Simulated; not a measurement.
InSe (layers cut from the bulk crystal), computed twice by G0W0.

The cell holds 4 atoms: 2 Se and 2 In. Its edges and angles: a = 4.028 Å, b = 4.028 Å, c = 34.000 Å, α = 90.0°, β = 90.0°, γ = 120.0°. It derives from InSe. Vacuum lies along c.

```xyz
4
Lattice="4.0284 0.0000 0.0000 -2.0142 3.4887 0.0000 0.0000 0.0000 34.0000" Properties=species:S:1:pos:R:3
Se    0.0000    2.3258   14.3084
In    2.0142    1.1629   15.6028
In    2.0142    1.1629   18.3972
Se    0.0000    2.3258   19.6916
```

The structure was relaxed with PBE-D3(BJ). The runs that relaxed it are not among those shown. PAW set soft_2, made with PBE.

The first (start PBE, 6×6×1 mesh, 635 empty bands, screening to 70 eV; 1 × NVIDIA H100 80GB HBM3 (shared by 6 runs) with 3 threads of AMD EPYC 7R13 (Zen 3), shared host) gave, on its mesh: starting gap 1.62 eV, G0W0 gap 2.83 eV, mean of 1 + 4πα/V (set by the cell height) 2.22, 65 s.

The second gave: starting gap 1.62 eV, G0W0 gap 2.81 eV, mean of 1 + 4πα/V (set by the cell height) 2.25, 26 s.

Question: What was changed in the input? Choose among start, files, mesh, bands and cutoff, frequency model or another key.

Changed: empty bands from 635 to 254 and screening cutoff (eV) from 70.0 to 38. The starting gap stayed, which rules out the functional and points to the GW step. Other changes could give like numbers; this is the one that was made.

Limits: not at the basis limit; coarse mesh for a sheet; no spin-orbit coupling.

[Paths, hosts, dates, memory and timing lines, banners, echoed tables and standing remarks are left out of the program output.]

[Logs are printed without paths, hosts, clocks, repeated set-up lines and the standing remarks that a program may print on its own settings, such as how far it seeks lower states.]

[Runs of the session that timed out or met a known fault of the program may be left out.]

[Cells called generated may have been cut or substituted from an entry of the Crystallography Open Database or the Materials Project.]

[Hosts, paths, dates, database ids (printed as entryN), source tags and the programs' standing remarks are cut or masked in the printed files.]
